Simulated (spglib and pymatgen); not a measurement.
## Sc$_{5}$(In$_{2}$Co)$_{2}$: a form to analyse

Space group Pbam (No. 55); a = 7.6123 Å, b = 17.3640 Å, c = 3.3355 Å, α = β = γ = 90.00°

```csv
atom,site,symmetry,x,y,z
Sc,2b,..2/m,0.5000,0.5000,0.5000
Sc,4h,..m,0.3768,0.0890,0.5000
Sc,4h,..m,0.2457,0.2787,0.5000
In,4g,..m,0.2006,0.4321,0.0000
In,4g,..m,0.0696,0.1522,0.0000
Co,4g,..m,0.4629,0.1939,0.0000
```

Question: Compute the powder pattern for Cu Kα1 radiation (λ = 1.54056 Å).

Answer: Simulated powder pattern, Cu Kα1, λ = 1.54056 Å (kinematic, ideal powder, no thermal factors, no anomalous dispersion; the 30 strongest lines at most, above 1 %, up to 2θ = 90°):

```
2θ (°)  d (Å)  I/Imax (%)       hkl
------  -----  ----------  --------
20.44   4.341          11     (040)
23.57   3.771          34     (140)
25.53   3.486          11     (220)
26.70   3.335          41     (001)
33.09   2.705          21     (160)
33.13   2.702          21     (131)
33.86   2.645          21     (041)
35.73   2.511          21     (310)
35.92   2.498         100     (141)
36.15   2.483          21     (211)
36.87   2.436          56     (320)
37.28   2.410          77     (221)
38.12   2.359          45     (170)
39.07   2.304          41     (260)
39.10   2.302          40     (231)
39.24   2.294          12     (151)
46.11   1.967          22     (321)
47.16   1.926          16     (171)
47.95   1.896          17     (261)
50.10   1.819          12     (081)
54.97   1.669          13     (450)
55.02   1.668          26     (002)
61.36   1.510          10  (1 10 1)
62.14   1.493          17     (451)
62.80   1.478         9.7     (381)
67.83   1.381          13     (511)
68.08   1.376          17     (322)
68.90   1.362          14     (172)
69.53   1.351          14     (262)
75.71   1.255         9.7     (491)
```

The structure is the DFT-relaxed one (GGA, GGA+U or r2SCAN) of Materials Project entry mp-1190710. By spglib and pymatgen, symprec 0.01 Å.
